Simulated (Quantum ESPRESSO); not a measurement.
**Worked example: self-consistent single point of CoPdO₂ (R-3m, 4 atoms in the cell) in Quantum ESPRESSO**

Method of the run: PBE, GBRV 1.5 ultrasoft (PBE) pseudopotentials (plane waves; Quantum ESPRESSO 7.5).

The input file:

```fortran
&CONTROL
 calculation = 'scf'
 prefix = 'run'
 outdir = './work'
 pseudo_dir = './'
 verbosity = 'high'
 tprnfor = .true.
 tstress = .true.
/
&SYSTEM
 ibrav = 5
 A = 6.28737046
 cosAB = 0.8927625334
 nat = 4
 ntyp = 3
 ecutwfc = 50
 ecutrho = 400
 occupations = 'smearing'
 smearing = 'mp'
 degauss = 0.0147
 nspin = 2
 starting_magnetization(1) = 0.176
/
&ELECTRONS
 conv_thr = 1.0d-9
 mixing_beta = 0.2
/
ATOMIC_SPECIES
Co    58.9332  co_pbe_v1.2.uspp.F.UPF
Pd   106.4200  pd_pbe_v1.4.uspp.F.UPF
O     15.9990  o_pbe_v1.2.uspp.F.UPF
ATOMIC_POSITIONS {crystal}
Co    0.50000000    0.50000000    0.50000000
Pd    0.00000000    0.00000000    0.00000000
O     0.88752600    0.88752600    0.88752600
O     0.11247400    0.11247400    0.11247400
K_POINTS {automatic}
7 7 7  0 0 0
```

Output (repeated stretches shortened):

```
     G-vector sticks info
     --------------------
     sticks:   dense  smooth     PW     G-vecs:    dense   smooth      PW
     Sum        2029    1011    345                40717    14373    2813

     bravais-lattice index     =            5
     lattice parameter (alat)  =      11.8814  a.u.
     unit-cell volume          =     300.1953 (a.u.)^3
     number of atoms/cell      =            4
     number of atomic types    =            3
     number of electrons       =        45.00
     number of Kohn-Sham states=           28
     kinetic-energy cutoff     =      50.0000  Ry
     charge density cutoff     =     400.0000  Ry
     scf convergence threshold =      1.0E-09
     mixing beta               =       0.2000
     number of iterations used =            8  plain     mixing
     Exchange-correlation= SLA  PW   PBE  PBE
                           (   1   4   3   4   0   0   0)

     crystal axes: (cart. coord. in units of alat)
               a(1) = (   0.231557  -0.133690   0.963591 )
               a(2) = (   0.000000   0.267379   0.963591 )
               a(3) = (  -0.231557  -0.133690   0.963591 )

     reciprocal axes: (cart. coord. in units 2 pi/alat)
               b(1) = (  2.159294 -1.246669  0.345928 )
               b(2) = (  0.000000  2.493338  0.345928 )
               b(3) = ( -2.159294 -1.246669  0.345928 )

     ./co_pbe_v1.2.uspp.F.UPF
     Pseudo is Ultrasoft + core correction, Zval = 17.0
     Using radial grid of  863 points,  6 beta functions with:
     Q(r) pseudized with  8 coefficients,  rinner =    1.200   1.200   1.200
                                                       1.200   1.200

     ./pd_pbe_v1.4.uspp.F.UPF
     Pseudo is Ultrasoft + core correction, Zval = 16.0
     Using radial grid of  887 points,  6 beta functions with:
     Q(r) pseudized with  8 coefficients,  rinner =    1.130   1.130   1.130
                                                       1.130   1.130
   [... lines left out ...]
         3        O      tau(   3) = (   0.0000000  -0.0000000   2.5656372  )
         4        O      tau(   4) = (   0.0000000  -0.0000000   0.3251369  )

   Crystallographic axes

     site n.     atom                  positions (cryst. coord.)
         1        Co     tau(   1) = (  0.5000000  0.5000000  0.5000000  )
         2        Pd     tau(   2) = (  0.0000000  0.0000000  0.0000000  )
         3        O      tau(   3) = (  0.8875260  0.8875260  0.8875260  )
         4        O      tau(   4) = (  0.1124740  0.1124740  0.1124740  )

     number of k points=    44  Methfessel-Paxton smearing, width (Ry)=  0.0147
                       cart. coord. in units 2pi/alat
        k(    1) = (   0.0000000   0.0000000   0.0000000), wk =   0.0029155
        k(    2) = (  -0.3084705  -0.1780955   0.0494183), wk =   0.0174927
        k(    3) = (  -0.6169411  -0.3561911   0.0988366), wk =   0.0174927
   [... 41 lines left out ...]

     Dense  grid:    40717 G-vectors     FFT dimensions: (  75,  75,  75)

     Smooth grid:    14373 G-vectors     FFT dimensions: (  54,  54,  54)

     Initial potential from superposition of free atoms

     starting charge      43.5000, renormalised to      45.0000

     negative rho (up, down):  3.855E-02 3.855E-02
     Self-consistent Calculation

     iteration #  1     ecut=    50.00 Ry     beta= 0.20
     Davidson diagonalization with overlap

---- Real-time Memory Report at c_bands before calling an iterative solver
           209 MiB given to the printing process from OS
           147 MiB allocation reported by mallinfo(arena+hblkhd)
------------------
     ethr =  1.00E-02,  avg # of iterations =  2.3

     negative rho (up, down):  3.810E-02 3.811E-02

     total energy              =    -560.62749643 Ry
     estimated scf accuracy    <       7.83241874 Ry

     total magnetization       =     2.68 Bohr mag/cell
     absolute magnetization    =     2.88 Bohr mag/cell

     iteration #  2     ecut=    50.00 Ry     beta= 0.20
     Davidson diagonalization with overlap

---- Real-time Memory Report at c_bands before calling an iterative solver
           299 MiB given to the printing process from OS
           175 MiB allocation reported by mallinfo(arena+hblkhd)
------------------
     ethr =  1.00E-02,  avg # of iterations =  2.1

   [... lines left out ...]
------------------
     ethr =  1.87E-11,  avg # of iterations =  1.7

     negative rho (up, down):  3.885E-02 3.885E-02

     total energy              =    -561.74224200 Ry
     estimated scf accuracy    <          3.7E-09 Ry

     total magnetization       =     0.00 Bohr mag/cell
     absolute magnetization    =     0.00 Bohr mag/cell

     iteration # 29     ecut=    50.00 Ry     beta= 0.20
     Davidson diagonalization with overlap

---- Real-time Memory Report at c_bands before calling an iterative solver
           319 MiB given to the printing process from OS
           182 MiB allocation reported by mallinfo(arena+hblkhd)
------------------
     ethr =  8.32E-12,  avg # of iterations =  2.0

     negative rho (up, down):  3.885E-02 3.885E-02

     Magnetic moment per site  (integrated on atomic sphere of radius R)
     atom   1 (R=0.128)  charge= 14.2089  magn=  0.0001
     atom   2 (R=0.134)  charge= 12.1460  magn=  0.0001
     atom   3 (R=0.128)  charge=  5.3301  magn=  0.0000
     atom   4 (R=0.128)  charge=  5.3301  magn=  0.0000
     End of self-consistent calculation

 ------ SPIN UP ------------

          k = 0.0000 0.0000 0.0000 (  1783 PWs)   bands (ev):

   -82.5517 -45.8405 -45.8405 -45.7770 -37.6204 -37.0178 -37.0178  -7.4939
    -5.8213   4.8824   7.2374   7.2374   8.1347   9.1953  10.2171  10.2171
    10.4268  10.4268  11.2251  11.2251  11.4803  11.4803  11.8907  14.7594
    14.7594  15.3749  19.1456  21.5405

     occupation numbers
     1.0000   1.0000   1.0000   1.0000   1.0000   1.0000   1.0000   1.0000
     1.0000   1.0000   1.0000   1.0000   1.0000   1.0000   1.0000   1.0000
     1.0000   1.0000   1.0000   1.0000   1.0000   1.0000   1.0000  -0.0000
    -0.0000  -0.0000  -0.0000  -0.0000

          k =-0.3085-0.1781 0.0494 (  1792 PWs)   bands (ev):

   -82.5508 -45.8503 -45.8428 -45.7755 -37.6168 -37.0490 -37.0256  -7.2913
    -5.8083   5.1163   6.7974   7.3427   8.4005   9.2946   9.6165   9.6920
    10.3040  10.7580  10.9726  11.2187  11.6389  11.8741  11.9674  14.3500
    14.6191  15.6929  20.0122  22.0597

     occupation numbers
     1.0000   1.0000   1.0000   1.0000   1.0000   1.0000   1.0000   1.0000
     1.0000   1.0000   1.0000   1.0000   1.0000   1.0000   1.0000   1.0000
     1.0000   1.0000   1.0000   1.0000   1.0000   1.0000   1.0000  -0.0000
    -0.0000  -0.0000  -0.0000  -0.0000

   [... 42 blocks of this kind left out ...]

 ------ SPIN DOWN ----------

          k = 0.0000 0.0000 0.0000 (  1783 PWs)   bands (ev):

   -82.5515 -45.8403 -45.8403 -45.7768 -37.6203 -37.0177 -37.0177  -7.4939
    -5.8212   4.8824   7.2374   7.2374   8.1348   9.1953  10.2171  10.2171
    10.4269  10.4269  11.2251  11.2251  11.4804  11.4804  11.8906  14.7596
    14.7596  15.3749  19.1455  21.5405

     occupation numbers
     1.0000   1.0000   1.0000   1.0000   1.0000   1.0000   1.0000   1.0000
     1.0000   1.0000   1.0000   1.0000   1.0000   1.0000   1.0000   1.0000
     1.0000   1.0000   1.0000   1.0000   1.0000   1.0000   1.0000  -0.0000
    -0.0000  -0.0000  -0.0000  -0.0000

          k =-0.3085-0.1781 0.0494 (  1792 PWs)   bands (ev):

   -82.5507 -45.8502 -45.8427 -45.7754 -37.6167 -37.0489 -37.0255  -7.2913
   [... lines left out ...]
     the Fermi energy is    12.8797 ev
!    total energy              =    -561.74224201 Ry
   [... lines left out ...]
     smearing contrib. (-TS)   =      -0.00063690 Ry
     internal energy E=F+TS    =    -561.74160510 Ry

     The total energy is F=E-TS. E is the sum of the following terms:
     one-electron contribution =    -292.19500313 Ry
     hartree contribution      =     174.15749570 Ry
     xc contribution           =     -78.37108931 Ry
     ewald contribution        =    -365.33300837 Ry

     total magnetization       =     0.00 Bohr mag/cell
     absolute magnetization    =     0.00 Bohr mag/cell

     convergence has been achieved in  29 iterations

     negative rho (up, down):  3.885E-02 3.885E-02

     Forces acting on atoms (cartesian axes, Ry/au):

     atom    1 type  1   force =     0.00000000    0.00000000   -0.00000000
     atom    2 type  2   force =     0.00000000    0.00000000    0.00000000
     atom    3 type  3   force =     0.00000000    0.00000000   -0.01678788
     atom    4 type  3   force =     0.00000000    0.00000000    0.01678788

     Total force =     0.023742     Total SCF correction =     0.000017

     negative rho (up, down):  3.885E-02 3.885E-02
          total   stress  (Ry/bohr**3)                   (kbar)     P=      -93.95
  -0.00062448   0.00000000   0.00000000          -91.86        0.00        0.00
   0.00000000  -0.00062448  -0.00000000            0.00      -91.86       -0.00
   0.00000000  -0.00000000  -0.00066695            0.00       -0.00      -98.11

   JOB DONE.
```

The run converged in 29 iterations.

The starting cell comes from a database of computed structures (which also holds hypothetical and non-ambient phases and stackings), without a prior relaxation at this level. Its lattice was rescaled by a random factor within 2.5 % of one. The starting moments vanished: the run ended non-magnetic, which need not be the lowest state. With a pressure of about -9 GPa the cell is away from its equilibrium volume at this level.

Cost on one core of a shared machine: roughly 7 min.
